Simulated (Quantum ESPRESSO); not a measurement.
Parameter sweep on VS (P6_3/mmc, 4 atoms in the cell)

```
VS
1.0
    3.68690     0.00000     0.00000
   -1.84345     3.19295     0.00000
    0.00000     0.00000     5.36435
V S
2 2
Direct
  0.00000   0.00000   0.50000
  0.00000   0.00000   0.00000
  0.66667   0.33333   0.75000
  0.33333   0.66667   0.25000
```
Moments meant for the start (each program seeds them in its own way; μB, in the order of the atoms V V S S): 2.0 2.0 0.0 0.0.

Base run A: PBEsol, PseudoDojo standard norm-conserving (PBESOL) pseudopotentials (Quantum ESPRESSO), self-consistent single point.

Its settings: ecutwfc = 85 Ry; occupations = smearing; smearing = fermi-dirac; degauss = 0.0073499 Ry; nspin = 2; potentials = {V: V.upf, S: S.upf}; K_POINTS = automatic 8 8 5 0 0 0; conv_thr = 1e-10 Ry; mixing_beta = 0.5.

The starting cell comes from a database of computed structures (which also holds hypothetical and non-ambient phases and stackings), without a prior relaxation at this level. Its lattice was rescaled by a random factor within 2.5 % of one. The magnetic order is the one reached from the typed start; others were not searched systematically. In the base run, with a pressure of about -10 GPa the cell is away from its equilibrium volume at this level.

A dash stands where there is no value to compare (another energy zero or no entropy term, no result, no spin, no clean gap, or a mesh too coarse for one). 

Runs:
- B: HUBBARD: default → ortho-atomic; U V-3d 1 eV [PBEsol+U]
- C: HUBBARD: default → ortho-atomic; U V-3d 2 eV [PBEsol+U]
- D: HUBBARD: default → ortho-atomic; U V-3d 3 eV [PBEsol+U]
- E: HUBBARD: default → ortho-atomic; U V-3d 4 eV [PBEsol+U]

```json
[
 {"run": "A", "pressure (GPa)": "-9.92", "size of the net moment (μB/atom)": "0.98", "Hubbard energy (eV/atom)": "–"},
 {"run": "B", "pressure (GPa)": "-4.18", "size of the net moment (μB/atom)": "1.19", "Hubbard energy (eV/atom)": "0.343"},
 {"run": "C", "pressure (GPa)": "2.13", "size of the net moment (μB/atom)": "1.37", "Hubbard energy (eV/atom)": "0.540"},
 {"run": "D", "pressure (GPa)": "___", "size of the net moment (μB/atom)": "1.48", "Hubbard energy (eV/atom)": "0.642"},
 {"run": "E", "pressure (GPa)": "___", "size of the net moment (μB/atom)": "1.50", "Hubbard energy (eV/atom)": "0.769"}
]
```

**Question.** Fill in the missing entries.

**Answer.** 
- D, pressure (GPa): 7.89
- E, pressure (GPa): 11.00
